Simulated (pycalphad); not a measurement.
Computed with pycalphad from the COST 507 light-alloy database (1999), at 1 atm. No gas phase is included, though pure Mg would boil below 1410 K. The data set is of 1999 and partly superseded. Phase fractions are per mole of atoms.

Problem. Give the equilibrium state of Cr-1.112Mg (wt.%) at 1410 K.

Solution. 
```
T = 1410.00 K, P = 101325 Pa, N = 1 mol of atoms
G = -62642 J/mol, H = 34012 J/mol, S = 68.55 J/(mol K)  (SER reference)
chemical potentials (J/mol): Cr -62205, Mg -80825
phase             fraction      x(Cr)      x(Mg)
BCC_A2              0.9765     1.0000   4.44e-05
LIQUID              0.0235   0.000455     0.9995
```

Problem. Give the equilibrium state of Cr-1.112Mg (wt.%) at 770 K.

Solution. 
```
T = 770.00 K, P = 101325 Pa, N = 1 mol of atoms
G = -24848 J/mol, H = 12462 J/mol, S = 48.45 J/(mol K)  (SER reference)
chemical potentials (J/mol): Cr -24676, Mg -31990
phase             fraction      x(Cr)      x(Mg)
BCC_A2              0.9766     0.9999   5.26e-05
HCP_A3              0.0234   3.32e-05     1.0000
```

BCC_A2 is bcc; HCP_A3 is hcp.
